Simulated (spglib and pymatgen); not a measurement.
## MoWC$_{2}$: a form to analyse

```
CELL_PARAMETERS angstrom
      2.83110     0.00000     0.00000
      0.00000     2.91373     0.00000
      0.00000     0.00000     5.04905
ATOMIC_POSITIONS crystal
  Mo 0.50000 0.50000 0.16603
  W  0.50000 0.00000 0.66718
  C  0.00000 0.00000 0.99870
  C  0.00000 0.50000 0.50138
```

**Question.** Write the same structure as an XYZ file.

**Answer.** 
```xyz
4
Lattice="2.8311 0.0000 0.0000 0.0000 2.9137 0.0000 0.0000 0.0000 5.0490" Properties=species:S:1:pos:R:3 pbc="T T T"
Mo     1.4155     1.4569     0.8383
W      1.4155     0.0000     3.3686
C      0.0000     0.0000     5.0425
C      0.0000     1.4569     2.5315
```

Structure: Materials Project mp-1221393, relaxed with DFT. (spglib and pymatgen; tolerance 0.01 Å.)
